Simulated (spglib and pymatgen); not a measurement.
CdPHO$_{3}$: trigonal, a = 13.5610 Å, b = 13.5610 Å, c = 8.4138 Å, α = 90.00°, β = 90.00°, γ = 120.00°.

Q: Compute d for (-2 3 2) and (-1 -1 3) and their interplanar angle.

A: d(-2 3 2) = 3.053 Å, d(-1 -1 3) = 2.592 Å, angle between normals 54.2°; both lie in the zone [11 4 5].

Q: Give the spacings of the planes (102) and (-1 2 1) and the angle between them.

A: d(102) = 3.960 Å, d(-1 2 1) = 5.280 Å, angle between normals 53.8°; both lie in the zone [-4 -3 2].

Q: Compute d for (-1 2 3) and (1 1 -1) and their interplanar angle.

A: d(-1 2 3) = 2.592 Å, d(1 1 -1) = 5.280 Å, angle between normals 115.5°; both lie in the zone [-5 2 -3].

The structure is the DFT-relaxed one (GGA, GGA+U or r2SCAN) of Materials Project entry mp-1204110. Analysis: spglib and pymatgen, 0.01 Å.
